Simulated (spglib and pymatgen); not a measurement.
Given:

```cif
data_Lu4Pt4Si4
_chemical_formula_sum 'Lu4 Si4 Pt4'
_space_group_name_H-M_alt 'P 1'
_space_group_IT_number 1
_cell_length_a 6.81656
_cell_length_b 4.22467
_cell_length_c 7.36055
_cell_angle_alpha 90.000
_cell_angle_beta 90.000
_cell_angle_gamma 90.000
loop_
_space_group_symop_operation_xyz
  'x, y, z'
loop_
_atom_site_label
_atom_site_type_symbol
_atom_site_fract_x
_atom_site_fract_y
_atom_site_fract_z
_atom_site_occupancy
Lu1 Lu 0.99708 0.25000 0.20220 1
Lu2 Lu 0.00292 0.75000 0.79780 1
Lu3 Lu 0.50292 0.75000 0.70220 1
Lu4 Lu 0.49708 0.25000 0.29780 1
Si1 Si 0.81047 0.25000 0.58898 1
Si2 Si 0.18953 0.75000 0.41102 1
Si3 Si 0.68953 0.75000 0.08898 1
Si4 Si 0.31047 0.25000 0.91102 1
Pt1 Pt 0.20168 0.25000 0.58403 1
Pt2 Pt 0.79832 0.75000 0.41597 1
Pt3 Pt 0.29832 0.75000 0.08403 1
Pt4 Pt 0.70168 0.25000 0.91597 1
```

Task: What is the symmetry of this crystal? Give space group, standard cell and sites.

Result: Orthorhombic, point group mmm, Pearson symbol oP12; the primitive cell holds 12 atoms. Sites, in one of the equivalent choices of origin:

Space group Pnma (No. 62); a = 6.817 Å, b = 4.225 Å, c = 7.361 Å, α = β = γ = 90.00°

```json
[
 {"atom": "Lu", "site": "4c", "symmetry": ".m.", "x": "0.4971", "y": "0.2500", "z": "0.2978"},
 {"atom": "Si", "site": "4c", "symmetry": ".m.", "x": "0.1895", "y": "0.7500", "z": "0.4110"},
 {"atom": "Pt", "site": "4c", "symmetry": ".m.", "x": "0.2017", "y": "0.2500", "z": "0.5840"}
]
```

Structure: Materials Project mp-1101919, relaxed with DFT. By spglib and pymatgen, symprec 0.01 Å.
